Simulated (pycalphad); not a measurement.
CALPHAD calculation (pycalphad, COST 507 light-alloy database (1999)), 1 atm. No gas phase is included, though pure Mg and Zn would boil below 1450 K. The data set is of 1999 and partly superseded. Kinetics are ignored, which matters at the lower temperatures.

### Question
How does the equilibrium phase assembly of Mg-14.94Cu-13.23Zn (at.%) change on cooling from 1450 K to 350 K?

### Answer
| T (K) | phases above | phases below |
|---|---|---|
| 813.7 | liquid | LAVES_C15 + liquid |
| 719.0 | LAVES_C15 + liquid | hcp + LAVES_C15 + liquid |
| 713.5 | hcp + LAVES_C15 + liquid | CUMG2 + hcp + LAVES_C15 |
Changes were sought between steps of 25 K, so a narrower field can be missed.

Database names, with the compositions (at.%) that they take in these runs: LAVES_C15: Zn 32-36 Mg 33 Cu 30-34; CUMG2: Mg 67 Cu 33.
